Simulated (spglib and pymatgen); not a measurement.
Space group Immm (No. 71); a = 5.021 Å, b = 8.602 Å, c = 8.647 Å, α = 90.00°, β = 90.00°, γ = 90.00°

| atom | site | symmetry | x | y | z |
|---|---|---|---|---|---|
| Sm | 2a | mmm | 0.0000 | 0.0000 | 0.0000 |
| Ga | 4g | m2m | 0.0000 | 0.3356 | 0.0000 |
| Ga | 4i | mm2 | 0.0000 | 0.0000 | 0.3471 |
| Ga | 4j | mm2 | 0.5000 | 0.0000 | 0.1909 |
| Fe | 8k | -1 | 0.2500 | 0.2500 | 0.2500 |
| Fe | 4h | m2m | 0.5000 | 0.2434 | 0.0000 |

Q: Do the factor-group analysis of the Γ-point phonons.

A: Point group mmm, 13 atoms in the primitive cell, 39 modes. Γ = 4Ag + 2B1g + 2B2g + 4B3g + 3Au + 8B1u + 8B2u + 8B3u. Acoustic: B1u + B2u + B3u. IR active: 7B1u + 7B2u + 7B3u. Raman active: 4Ag + 2B1g + 2B2g + 4B3g. Silent: 3Au. (Labels as in phonopy's character tables, standard setting.)

The structure is the DFT-relaxed one (GGA, GGA+U or r2SCAN) of Materials Project entry mp-1219387. Analysis: spglib and pymatgen, 0.01 Å.
